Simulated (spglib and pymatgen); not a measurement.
```cif
data_Cu12Sb16Tb12
_chemical_formula_sum 'Tb12 Cu12 Sb16'
_space_group_name_H-M_alt 'I-43d'
_space_group_IT_number 220
_space_group_name_Hall 'I -4bd 2c 3'
_cell_length_a 9.56439
_cell_length_b 9.56439
_cell_length_c 9.56439
_cell_angle_alpha 90.000
_cell_angle_beta 90.000
_cell_angle_gamma 90.000
loop_
_atom_site_label
_atom_site_type_symbol
_atom_site_symmetry_multiplicity
_atom_site_Wyckoff_symbol
_atom_site_fract_x
_atom_site_fract_y
_atom_site_fract_z
_atom_site_occupancy
Tb1 Tb 12 b 0.12500 0.50000 0.25000 1
Cu1 Cu 12 a 0.00000 0.25000 0.37500 1
Sb1 Sb 16 c 0.17095 0.17095 0.17095 1
```

**Question.** How many optical modes are there at Γ, of which symmetry, and which show in IR and Raman spectra?

**Answer.** Point group -43m, 20 atoms in the primitive cell, 60 modes. Γ = A1 + 3A2 + 4E + 7T1 + 9T2. Acoustic: T2. IR active: 8T2. Raman active: A1 + 4E + 8T2. Silent: 3A2 + 7T1. (Labels as in phonopy's character tables, standard setting.)

Coordinates from mp-1188547 of the Materials Project (computed, not measured). By spglib and pymatgen, symprec 0.01 Å.
